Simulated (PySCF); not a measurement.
Gas-phase reaction: 2 CH₃CF₃ + 2 CH₂CF₂ ⇌ 2 C₂HF₅ + C₄H₈ (trans-2-butene)

Method: PySCF energies plus ideal-gas RRHO corrections (1 bar). † marks an energy on the PBE0/def2-TZVP geometry and frequencies; other levels use their own. MP2 freezes the core. 6-31G* has spherical d functions here. All species are closed-shell singlets. MP2 isn't extrapolated to the basis-set limit; its ΔH°(298 K) is -45.9 kJ in def2-SVP and -38.3 kJ in def2-TZVPP. The harmonic model lacks anharmonicity and excited electronic states, which grow with temperature; levels with a mode under 35 cm⁻¹ are left out. Internal rotation in CH₃CF₃, C₂HF₅, C₄H₈ (trans-2-butene) is treated as a harmonic vibration of one conformer, which makes the entropy rough.

```json
[
 {"level": "HF/6-31G*", "ΔE electronic, kJ": "-58", "ΔH°(298 K), kJ": "-43", "ΔS°(298 K), J/K": "-145", "ΔG°(1000 K), kJ": "100"},
 {"level": "M06-2X/def2-TZVP†", "ΔE electronic, kJ": "-41", "ΔH°(298 K), kJ": "-29", "ΔS°(298 K), J/K": "-144", "ΔG°(1000 K), kJ": "113"},
 {"level": "MP2/def2-TZVPP†", "ΔE electronic, kJ": "-50", "ΔH°(298 K), kJ": "-38", "ΔS°(298 K), J/K": "-144", "ΔG°(1000 K), kJ": "104"},
 {"level": "PBE/def2-SVP", "ΔE electronic, kJ": "-34", "ΔH°(298 K), kJ": "-23", "ΔS°(298 K), J/K": "-140", "ΔG°(1000 K), kJ": "115"},
 {"level": "PBE/def2-TZVP†", "ΔE electronic, kJ": "-23", "ΔH°(298 K), kJ": "-11", "ΔS°(298 K), J/K": "-144", "ΔG°(1000 K), kJ": "131"},
 {"level": "PBE0/def2-SVP†", "ΔE electronic, kJ": "-49", "ΔH°(298 K), kJ": "-37", "ΔS°(298 K), J/K": "-144", "ΔG°(1000 K), kJ": "105"},
 {"level": "r2SCAN/def2-TZVP†", "ΔE electronic, kJ": "-33", "ΔH°(298 K), kJ": "-21", "ΔS°(298 K), J/K": "-144", "ΔG°(1000 K), kJ": "121"}
]
```
ΔH° is lowest at HF/6-31G* and highest at PBE/def2-TZVP†. No reference value is set beside these.
